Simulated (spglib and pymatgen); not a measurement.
Simulated powder pattern, Fe Kα, λ = 1.93735 Å (kinematic, ideal powder, no thermal factors, no anomalous dispersion; the 14 strongest lines at most, above 1 %, up to 2θ = 90°):

| 2θ (°) | I/Imax (%) |
|---|---|
| 22.85 | 9.3 |
| 22.88 | 28 |
| 30.06 | 13 |
| 33.80 | 100 |
| 33.85 | 34 |
| 34.90 | 37 |
| 34.93 | 53 |
| 43.02 | 20 |
| 49.28 | 16 |
| 55.87 | 14 |
| 71.09 | 11 |
| 73.02 | 11 |
| 73.71 | 13 |
| 73.76 | 11 |

### Question
Pick the candidate that matches the pattern.
A) La2MgTiO6, P2₁/c (No. 14), a = 5.5845 Å, b = 5.6593 Å, c = 9.6866 Å, α = γ = 90.00°, β = 125.11°
B) TiP2PbO8, C2/c (No. 15), a = 16.8781 Å, b = 5.2329 Å, c = 8.3208 Å, α = γ = 90.00°, β = 116.06°
C) MgTi2(PO5)2, P2₁/c (No. 14), a = 7.4330 Å, b = 7.4702 Å, c = 7.4476 Å, α = γ = 90.00°, β = 119.71°
D) RbMgPO4, Pnma (No. 62), a = 8.9202 Å, b = 5.5167 Å, c = 9.9271 Å, α = β = γ = 90.00°

### Answer
C, MgTi2(PO5)2, P2₁/c (No. 14), a = 7.4330 Å, b = 7.4702 Å, c = 7.4476 Å, α = γ = 90.00°, β = 119.71°

Other candidates: RbMgPO4, DFT-relaxed, Materials Project mp-1193749; La2MgTiO6, DFT-relaxed, Materials Project mp-6457; TiP2PbO8, DFT-relaxed, Materials Project mp-1191155.

Structure: Materials Project mp-561065, relaxed with DFT. Analysis: spglib and pymatgen, 0.01 Å.
